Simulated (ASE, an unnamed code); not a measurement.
# Convergence of a linear-scaling basis for twisted 1T-SnS2/1T-ZrS2 bilayer, 46.83° (114 atoms), part 2 of 2

Wanted: errors and times of a linear-scaling basis for twisted 1T-SnS2/1T-ZrS2 bilayer, 46.83° (114 atoms). A setting counts as converged where the r.m.s. difference of forces stays under 1 % of the r.m.s. force.

unnamed code; Kohn-Sham DFT, PBE+D4, PAW (set soft_2), plane waves.

The cell: 19 Sn, 76 S and 19 Zr. Beside vacuum, support functions can miss their usual error bounds without a warning. The Brillouin zone is sampled at Γ only, in a cell whose shortest periodic width is 14 Å.

So far: Starting point; Plane-wave single point.

## 3. Local order

These statistics describe the geometry on which the runs were made.

Normalised to the volume that the atoms fill. g(r), total and by pair (bins of 0.2 Å):

```tsv
r (Å)	total	S-S	S-Sn	S-Zr	Sn-Sn	Sn-Zr	Zr-Zr
2.50	5.00	0.00	10.95	11.60	0.00	0.00	0.00
2.70	0.17	0.00	0.69	0.10	0.00	0.00	0.00
2.90	0.00	0.00	0.00	0.00	0.00	0.00	0.00
3.10	0.00	0.00	0.00	0.00	0.00	0.00	0.00
3.30	0.04	0.09	0.00	0.00	0.00	0.00	0.00
3.50	0.35	0.78	0.00	0.00	0.00	0.00	0.00
3.70	5.01	8.40	0.00	0.00	23.10	0.00	23.10
3.90	0.08	0.18	0.00	0.00	0.00	0.00	0.00
4.10	0.07	0.16	0.00	0.00	0.00	0.00	0.00
4.30	0.07	0.17	0.00	0.00	0.00	0.00	0.00
4.50	1.78	0.13	3.86	3.87	0.00	0.00	0.00
4.70	0.13	0.21	0.09	0.06	0.00	0.00	0.00
4.90	0.16	0.08	0.25	0.28	0.00	0.00	0.00
5.10	0.83	1.59	0.26	0.29	0.00	0.00	0.00
5.30	0.18	0.17	0.24	0.24	0.00	0.00	0.00
5.50	0.17	0.08	0.29	0.29	0.00	0.00	0.00
5.70	2.18	0.17	4.75	4.73	0.00	0.00	0.00
5.90	0.22	0.13	0.38	0.38	0.00	0.00	0.00
6.10	0.15	0.09	0.24	0.24	0.00	0.00	0.00
6.30	2.41	4.12	0.25	0.25	7.74	0.68	7.75
6.50	0.27	0.37	0.14	0.13	0.00	0.84	0.00
6.70	0.30	0.28	0.27	0.29	0.00	0.85	0.00
6.90	0.30	0.36	0.20	0.20	0.00	1.02	0.00
7.10	0.20	0.25	0.12	0.15	0.00	0.48	0.00
7.30	1.29	1.79	0.28	0.24	5.79	1.07	5.78
7.50	0.19	0.23	0.16	0.15	0.00	0.43	0.00
7.70	1.45	0.31	2.82	2.81	0.00	1.05	0.00
7.90	0.30	0.21	0.40	0.42	0.00	0.35	0.00
```

Bonds by pair of elements; cutoffs follow the first minimum of g(r), held within bounds set by covalent radii, and pairs that aren't listed don't count as bonded:

```tsv
pair A-B	cutoff (Å)	bonds	mean length (Å)	spread (Å)	shortest (Å)	B about A	A about B
S-Sn	3.02	114	2.58	0.014	2.55	1.5	6
S-Zr	3.28	114	2.57	0.013	2.53	1.5	6
```

How many atoms have how many bonded neighbours:

```tsv
element	mean	3	6
S	3	76	0
Sn	6	0	19
Zr	6	0	19
```

Bond angles, per cent of each kind in bins of 5°:

```tsv
angle (°)	S-Sn-S	S-Zr-S	Sn-S-Sn	Zr-S-Zr
85–90	39.6	38.9	20.2	3.5
90–95	40.4	41.1	79.8	96.5
95–100	0.0	0.0	0.0	0.0
100–105	0.0	0.0	0.0	0.0
105–110	0.0	0.0	0.0	0.0
110–115	0.0	0.0	0.0	0.0
115–120	0.0	0.0	0.0	0.0
120–125	0.0	0.0	0.0	0.0
125–130	0.0	0.0	0.0	0.0
130–135	0.0	0.0	0.0	0.0
135–140	0.0	0.0	0.0	0.0
140–145	0.0	0.0	0.0	0.0
145–150	0.0	0.0	0.0	0.0
150–155	0.0	0.0	0.0	0.0
155–160	0.0	0.0	0.0	0.0
160–165	0.0	0.0	0.0	0.0
165–170	0.0	0.0	0.0	0.0
170–175	0.0	0.0	0.0	0.0
175–180	20.0	20.0	0.0	0.0
```

Bond angles (no mean is given where the spread exceeds 20°):

```tsv
angle	count	mean (°)	spread (°)
S-Sn-S	285	-	-
S-Zr-S	285	-	-
Sn-S-Sn	114	90.3	0.4
Zr-S-Zr	114	90.8	0.4
```

By these cutoffs all S atoms have 3, all Sn atoms have 6 and all Zr atoms have 6 bonded neighbours.

Local excerpt of 14 atoms (numbers count through the whole input) about S53, which bears the longest force; x, y, z are measured from there.

```tsv
atom	x	y	z	distance (Å)	bonds	Löwdin charge (e)	Fx	Fy	Fz (eV/Å)
S53	0.00	0.00	0.00	0.00	3	-0.33	-0.042	0.019	0.355
Sn52	-0.83	-1.94	-1.44	2.55	6	0.81	-0.001	-0.030	-0.116
Sn10	2.09	0.24	-1.45	2.56	6	0.81	0.118	0.032	-0.269
Sn55	-1.26	1.69	-1.46	2.57	6	0.81	0.139	0.071	-0.071
S93	0.52	1.21	3.32	3.57	3	-0.35	-0.059	0.122	0.058
S45	-2.07	-0.24	-2.94	3.61	3	-0.33	-0.196	-0.067	0.032
S57	0.83	1.94	-2.93	3.61	3	-0.33	0.095	0.032	-0.062
S54	1.27	-1.70	-2.93	3.61	3	-0.33	-0.024	-0.006	-0.089
S8	3.35	-1.44	0.02	3.65	3	-0.33	0.051	-0.159	0.089
S41	0.43	-3.62	0.03	3.65	3	-0.33	-0.024	-0.121	0.048
S11	2.94	2.16	0.01	3.65	3	-0.33	-0.051	0.120	0.117
S29	-2.93	-2.18	0.03	3.65	3	-0.33	-0.008	0.070	0.099
S44	-3.35	1.47	0.01	3.66	3	-0.32	-0.018	-0.077	0.292
S56	-0.41	3.64	0.02	3.67	3	-0.33	-0.055	-0.120	0.216
```

The column of bonds counts only the pairs S-Sn within 3.02 Å, S-Zr within 3.28 Å; other neighbours, such as metal atoms beside each other in a compound, aren't counted, and periodic images can show an atom twice.

## 4. Support functions medium

With localised support functions most steps grow linearly with size, though the diagonalisation grows faster unless the density matrix is cut; this run measures error and cost at this size.

This step: Kohn-Sham DFT, PBE+D4, PAW (set soft_2), localised support functions (medium) (unnamed code).

input.yaml reads:

```yaml
crystal:
  lattice:
    - [15.9318, 0.0, 0.0]
    - [-7.9659, 13.79734, 0.0]
    - [0.0, 0.0, 25.17]
  atoms:
    [... the 114 atom lines of step 2 ...]
kpoints:
  mp_grid: { grid: [1, 1, 1] }
hamiltonian:
  xc: pbe
  dispersion: d4
scf:
  occupations: { method: fixed }
  eigensolver: { kind: { support_functions: { accuracy: medium } } }
  mixing: { beta: 0.2 }
  max_iter: 150
output:
  forces: true
  eigenvalues: true
```

On the command line:

```
> dft run input.yaml --threads 8 --pin off --max-ram 15872MiB --backend cpu --events-out ev --progress --plain --runs-dir out
```

Numbers of over 12 decimals in the logs are rounded to 6 here.

Log:

```text
Warning: scf.eigensolver.kind.support_functions: disabling space-group detection — the functions' gradient is summed over unrotated k-points, so no spatial operation reduces the k-mesh or symmetrises the density; time reversal is kept, so that k and −k are solved as one point where they differ and the mesh holds both, and exact exchange and, on two spinor components, a DFT+U term hold to it where the run has them: [...]
settings of this run that can trade accuracy for cost: scf.eigensolver.kind.support_functions [...]
[...]
Crystal: 114 atoms, lattice volume = 5532.780 Å³
Basis set: ecut = 420 eV, 108145 PW (Γ), exchange–correlation on 216×216×360 points (8 copies of the dense FFT grid, shifted against one another)
Bands: 570, of which v1, the nominal top of the filled ones, is band 475 counted from 1 (474 counted from 0)
Symmetry: 1 space group operations
k-points: 1
[...]
SCF iter   1: F=—  HF=-262607.614699 eV  |F-HF|=—  |Δ(HF+E_count)|=         —  Δρ=3.04e-2  dr2=7.81e1  ethr=1.00e-1
[...]
SCF iter  15: F=—  HF=-262649.401527 eV  |F-HF|=—  |Δ(HF+E_count)|=   1.58e-3  Δρ=1.01e-5  dr2=5.41e-6  ethr=2.32e-9  κ⁻¹=2.1e-5(r=7)
SCF iter  16: F=-262649.401532 eV  HF=-262649.401532 eV  |F-HF|=3.38e-9  |Δ(HF+E_count)|=   5.00e-6  Δρ=4.92e-6  dr2=1.45e-6  ethr=5.70e-10
SCF 1 converged in 16 iterations: F = -262649.429120 eV  dr2 = 1.45e-6
[...]
SCF converged after 16 iterations
Stability not checked: this state was not tested for a lower state beside it, because the mixer in use, unlike msr1, does not test its closes by its own steps (another_mixer; see scf.mixing.algorithm and scf.lower_state_search)
Free energy (F): -262649.429120 eV
[...]
Internal energy: -262649.429120 eV  (E = F + TS)
E sigma→0 (E₀):  -262649.429120 eV
Fermi energy:    -0.217048 eV
[...]
Σ components = -262649.429120   (vs F -262649.429120, Δ=0.00e0)
--- Forces (eV/Å), atoms counted from 1 ---
  atom   1  Sn    -0.12283438     0.13626250     0.06385881
  atom   2  S      0.18249822     0.00445072    -0.00508346
  atom   3  S      0.00590213    -0.01044678    -0.12655272
  atom   4  Sn    -0.07321659     0.01035319    -0.03512970
[...]
atom 114  S      0.08990381     0.01367027     0.06775889
  max |Σ_I F_I| component: 4.24e-3 eV/Å
--- Band table (eV) ---
[...]
```

The job ended after 2.4 min (8 threads of Arm Neoverse V2, shared host; peak memory 7.4 GiB).

The program notes that the band table was not solved further than the SCF left it and it switched symmetry off.

Keys that differ from the reference: support_functions.accuracy = "medium", scf.max_iter = 150 and scf.mixing.beta = 0.2.

Forces differ from the reference by 0.61 meV/Å r.m.s., 0.59 % of their size, within a tolerance of 1 %; the energy by -0.78 meV/atom. It took 2.4 min and 16 cycles; the reference's time can't be set against it, since the two runs asked for unlike analyses.

## 5. Cost against change

Each row is set against the plane-wave reference (Kohn-Sham DFT, PBE+D4, PAW (set soft_2), plane waves; r.m.s. force component 0.105 eV/Å). Energies are set beside the reference only for runs with its functional, potentials and electron count. Times are for 8 threads of Arm Neoverse V2, shared host. The reference's time includes the DOS and grids, which some other runs skip.

```tsv
run	Δ force, r.m.s. (meV/Å)	share of r.m.s. force (%)	Δ energy (meV/atom)	Δ gap (eV)	cycles	time	host memory (GiB)
reference	-	-	-	-	9	77 s	7.9
support functions medium	0.614	0.586	-0.776	2.0e-4	16	2.4 min	7.4
```

## 6. What came out

| Item | Value |
| --- | --- |
| free energy per atom | -2303.9416 eV/atom |
| r.m.s. force component | 0.1048 eV/Å |
| gap (highest filled to lowest empty level) | 1.266 eV |
| potential in mid-vacuum, over the Fermi level | 6.405 eV |
| wall time of the 2 DFT runs | 3.7 min |

Against plane waves at 420 eV, the forces differ by 0.61 meV/Å (0.59 %) with support functions medium. At 114 atoms the run with support functions medium takes roughly 1.9 times the time of plane waves (whose run also made extra analyses, so the like-for-like ratio is larger), in 16 SCF cycles against 9. Differences between support functions and plane waves include what basis error the plane-wave run still has.

The highest filled and lowest empty levels differ by 1.27 eV at Γ alone; the mesh holds the band edges only if they fold onto it, so the gap at this level can be narrower or closed, while semilocal functionals tend to narrow gaps against experiment. The potential stands 6.41 eV above the highest filled level over the upper face and 6.40 eV under the lower one, a reading of the ionisation potential at this level on the run's k-points. Counting bonds as in the table, all S atoms have 3, all Sn atoms have 6 and all Zr atoms have 6 bonded neighbours.

Caveats: The geometry was built by rule, was displaced at random and isn't relaxed at this level: its force components are 0.10 eV/Å r.m.s.

[Logs are printed without paths, hosts, clocks, repeated set-up lines and the standing remarks that a program may print on its own settings, such as how far it seeks lower states.]

[Hosts, paths, dates, database ids (printed as entryN), source tags and the programs' standing remarks are cut or masked in the printed files.]
